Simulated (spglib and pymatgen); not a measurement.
## Tb2(Al3Ir)3: one structure

Space group Cmcm (No. 63); a = 12.9751 Å, b = 7.5708 Å, c = 9.4466 Å, α = 90.00°, β = 90.00°, γ = 90.00°

| atom | site | symmetry | x | y | z |
|---|---|---|---|---|---|
| Tb | 8g | ..m | 0.3383 | 0.3332 | 0.2500 |
| Al | 4c | m2m | 0.0000 | 0.1303 | 0.2500 |
| Al | 16h | 1 | 0.1667 | 0.1686 | 0.0733 |
| Al | 8f | m.. | 0.0000 | 0.6661 | 0.0500 |
| Al | 8g | ..m | 0.1041 | 0.4435 | 0.2500 |
| Ir | 8e | 2.. | 0.3280 | 0.0000 | 0.0000 |
| Ir | 4a | 2/m.. | 0.0000 | 0.0000 | 0.0000 |

**Question.** Which lines does a powder of this crystal give with neutron radiation (λ = 1.5401 Å)?

**Answer.** Simulated powder pattern, neutron, λ = 1.5401 Å (kinematic, ideal powder, no thermal factors, coherent scattering alone; the 30 strongest lines at most, above 1 %, up to 2θ = 90°):

```tsv
2θ (°)	I/Imax (%)	hkl
18.77	22	(002)
23.66	24	(310)
30.22	30	(022)
30.37	61	(312)
37.10	26	(023)
37.22	54	(313)
38.06	41	(004)
41.38	100	(330)
41.72	48	(600)
45.31	35	(314)
45.80	41	(332)
46.11	20	(602)
52.38	39	(622)
57.47	50	(334)
57.74	24	(604)
63.97	20	(026)
64.06	39	(316)
68.52	24	(352)
68.77	27	(642)
69.17	25	(912)
72.56	23	(353)
72.80	22	(643)
73.20	21	(913)
75.93	33	(930)
79.02	20	(046)
79.05	23	(932)
79.33	44	(626)
86.25	23	(318)
88.25	22	(934)
89.91	37	(660)
```

The structure is the DFT-relaxed one (GGA, GGA+U or r2SCAN) of Materials Project entry mp-1208552. Analysis: spglib and pymatgen, 0.01 Å.
